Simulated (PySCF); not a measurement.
F3Si, SMILES F[Si](F)F (connectivity only; charge and spin as stated), charge +1, multiplicity 1. Atoms are numbered in the order given.

```xyz
4

F      1.5248     0.0000     0.0000
Si     0.0000     0.0000     0.0000
F     -0.7624     1.3206     0.0000
F     -0.7624    -1.3206     0.0000
```
Charge +1, spin multiplicity 1.

Coordinates come from a TPSSh-D3(BJ)/def2-TZVP optimisation. The multiplicity is an assumed one; other spin states were not compared. The isomer is the one that the SMILES or the coordinates give; other isomers of the formula were not compared.

Method: PBE/def2-TZVPD run with PySCF.

The molecule is in vacuum.

| Property | Value |
|---|---|
| total energy | -588.55024 hartree |
| point group | D3h |
| highest occupied level | -18.26 eV |
| lowest empty level | -10.81 eV |
| orbital gap | 7.45 eV |
| dipole moment about the centre of nuclear charge | 0.00 D |
| mean static polarisability | 18.9 bohr³ (2.81 Å³) |
| polarisability, principal values | 16.0, 20.4, 20.4 bohr³ |
